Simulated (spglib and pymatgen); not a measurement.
Simulated powder pattern, Co Kα, λ = 1.79026 Å (kinematic, ideal powder, no thermal factors, no anomalous dispersion; the 14 strongest lines at most, above 1 %, up to 2θ = 90°):

| 2θ (°) | I/Imax (%) |
|---|---|
| 34.42 | 100 |
| 36.21 | 49 |
| 38.68 | 81 |
| 39.49 | 80 |
| 40.15 | 12 |
| 42.83 | 39 |
| 43.21 | 35 |
| 50.66 | 11 |
| 54.97 | 14 |
| 57.84 | 10 |
| 58.76 | 10.0 |
| 59.97 | 18 |
| 60.85 | 16 |
| 61.91 | 14 |

Pick the candidate that matches the pattern.
A) Li3ClO, Pm-3m (No. 221), a = b = c = 3.9083 Å, α = β = γ = 90.00°
B) LiH3O2, P-1 (No. 2), a = 3.2500 Å, b = 5.5775 Å, c = 5.6798 Å, α = 96.07°, β = 104.53°, γ = 104.92°
C) NiH2O2, C2/m (No. 12), a = 5.4530 Å, b = 3.1734 Å, c = 4.6188 Å, α = γ = 90.00°, β = 93.79°
D) LiNbO3, P2₁/c (No. 14), a = 6.1867 Å, b = 8.2658 Å, c = 9.5093 Å, α = γ = 90.00°, β = 90.06°

B, LiH3O2, P-1 (No. 2), a = 3.2500 Å, b = 5.5775 Å, c = 5.6798 Å, α = 96.07°, β = 104.53°, γ = 104.92°

Other candidates: NiH2O2, DFT-relaxed, Materials Project mp-1180084; Li3ClO, DFT-relaxed, Materials Project mp-985585; LiNbO3, DFT-relaxed, Materials Project mp-1196213.

Coordinates from mp-625211 of the Materials Project (computed, not measured). By spglib and pymatgen, symprec 0.01 Å.
